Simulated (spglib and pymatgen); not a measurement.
Space group I4/mmm (No. 139); a = b = 3.8030 Å, c = 10.0206 Å, α = β = γ = 90.00°

```
atom  site  symmetry       x       y       z
----  ----  --------  ------  ------  ------
Sc      2a     4/mmm  0.0000  0.0000  0.0000
Si      4e       4mm  0.0000  0.0000  0.3865
Cu      4d      -4m2  0.0000  0.5000  0.2500
```

In the conventional cell, repeated periodically, the Sc atom at (0.0000, 0.0000, 0.0000) of the first cell is replaced by Y; no atom relaxes.

Q: Which space group has the crystal after this change?

A: Tetragonal, point group 4/mmm (order 16, from 16), Pearson symbol tP10. Sites in one of the equivalent settings:

Space group P4/mmm (No. 123); a = 3.803 Å, b = 3.803 Å, c = 10.021 Å, α = 90.00°, β = 90.00°, γ = 90.00°

| atom | site | symmetry | x | y | z |
|---|---|---|---|---|---|
| Y | 1a | 4/mmm | 0.0000 | 0.0000 | 0.0000 |
| Si | 2h | 4mm | 0.5000 | 0.5000 | 0.1135 |
| Si | 2g | 4mm | 0.0000 | 0.0000 | 0.3865 |
| Cu | 4i | 2mm. | 0.0000 | 0.5000 | 0.2500 |
| Sc | 1d | 4/mmm | 0.5000 | 0.5000 | 0.5000 |

Structure: Materials Project mp-6969, relaxed with DFT. (spglib and pymatgen; tolerance 0.01 Å.)
